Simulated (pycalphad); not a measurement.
An equivalent pycalphad script:

```python
from pycalphad import Database, equilibrium, calculate, variables as v
import numpy as np
db = Database('COST507.tdb')
comps = ['MG', 'AL', 'LI', 'VA']
phases = ['AL12MG17', 'AL2LI3', 'AL4LI9', 'ALLI', 'ALLIMG_TAU', 'ALMG_BETA', 'ALMG_EPS', 'ALMG_GAMMA', 'BCC_A2', 'FCC_A1', 'HCP_A3', 'LIQUID']
eq = equilibrium(db, comps, phases, {v.X('AL'): 0.0138, v.X('LI'): 0.0108, v.T: np.arange(1050, 349, -20), v.P: 101325, v.N: 1}, output=['HM', 'SM'])
```

Source of the numbers: pycalphad with the COST 507 light-alloy database (1999); pressure 1 atm. The data set is of 1999 and partly superseded. Phase fractions are per mole of atoms. Kinetics are ignored, which matters at the lower temperatures.

Results at three of the temperatures:

```
T = 770.00 K, P = 101325 Pa, N = 1 mol of atoms
G = -32719 J/mol, H = 13037 J/mol, S = 59.42 J/(mol K)  (SER reference)
chemical potentials (J/mol): Mg -32142, Al -48614, Li -64461
phase             fraction      x(Mg)      x(Al)      x(Li)
HCP_A3              1.0000     0.9754     0.0138     0.0108
```

```
T = 530.00 K, P = 101325 Pa, N = 1 mol of atoms
G = -19682 J/mol, H = 6137 J/mol, S = 48.72 J/(mol K)  (SER reference)
chemical potentials (J/mol): Mg -19299, Al -27950, Li -43703
phase             fraction      x(Mg)      x(Al)      x(Li)
HCP_A3              1.0000     0.9754     0.0138     0.0108
```

```
T = 430.00 K, P = 101325 Pa, N = 1 mol of atoms
G = -15097 J/mol, H = 3195 J/mol, S = 42.54 J/(mol K)  (SER reference)
chemical potentials (J/mol): Mg -14745, Al -21730, Li -38407
phase             fraction      x(Mg)      x(Al)      x(Li)
HCP_A3              0.9885     0.9867     0.0081     0.0052
ALLI                0.0115     0.0021     0.5031     0.4948
```

Changes of the phase set, refined by bisection:

```json
[
 {"T (K)": "912.9", "phases above": "liquid", "phases below": "hcp + liquid"},
 {"T (K)": "892.9", "phases above": "hcp + liquid", "phases below": "hcp"},
 {"T (K)": "475.4", "phases above": "hcp", "phases below": "ALLI + hcp"}
]
```

Database names, with the compositions (at.%) that they take in these runs: ALLI: Al 50 Li 49. HCP_A3 is hcp.
